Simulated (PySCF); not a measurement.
Gas-phase reaction: Br2 + 2 AlCl → 2 AlBr + 2 Cl

Energies from PySCF, thermal terms from the rigid-rotor harmonic-oscillator model, ideal gas at 1 bar. The comparison is the NASA 1993 polynomial table, which mixes measured and estimated data. After a fit of one offset per element over all species, the range-separated, M06-2X, PBE0/def2-QZVP and CCSD(T)/def2-TZVPP enthalpies, where run, lie to one side of the table for AlCl (-22 kJ/mol), AlBr (-34 kJ/mol): a fault of the table's entry, another state or a shared error of the levels is possible; this was not checked at source. † marks an energy on the PBE0/def2-TZVP geometry and frequencies; other levels use their own. 6-31G* has spherical d functions here. Open shells (unrestricted): Cl (multiplicity 2, electronic degeneracy 6); the rest are closed-shell singlets. Spin-orbit splitting is ignored; it lowers the true energy and changes the entropy of Cl. B3LYP is the form with VWN-RPA correlation. Br: all electrons, no relativistic terms. For this reaction the table lies outside the span of B3LYP, CCSD(T), M06-2X, MP2, PBE0, r2SCAN, ωB97M-V, ωB97X-V in their largest bases here; which side is off was not settled. The harmonic model lacks anharmonicity and excited electronic states, which grow with temperature; levels with a mode under 35 cm⁻¹ are left out. The table's entry may be an old estimate for AlCl, AlBr (not checked at source).

ΔH° and ΔS° at 298 K: table 346 kJ, 108 J/K; B3LYP/def2-TZVP† 312 kJ, 115 J/K; BLYP/def2-TZVP† 322 kJ, 115 J/K; HF/6-31G* 134 kJ, 115 J/K; HF/def2-TZVP† 159 kJ, 115 J/K.

Question: With the heat capacities included, give log10 K at 500, 800, 1000, 1800, 2500 K for each.

Answer: 
```csv
T (K),table,B3LYP/def2-TZVP†,BLYP/def2-TZVP†,HF/6-31G*,HF/def2-TZVP†
500,-30.5,-26.6,-27.6,-8.0,-10.6
800,-16.8,-14.3,-14.9,-2.6,-4.3
1000,-12.2,-10.1,-10.7,-0.8,-2.1
1800,-4.0,-2.8,-3.1,2.4,1.7
2500,-1.1,-0.2,-0.4,3.6,3.0
```
Ten kJ in ΔG° is worth 1.04 decades in K at 500 K and 0.21 at 2500 K. Holding ΔH° and ΔS° at their 298 K values would give -1.6 (table), -0.5 (B3LYP/def2-TZVP†), -0.7 (BLYP/def2-TZVP†) at 2500 K.
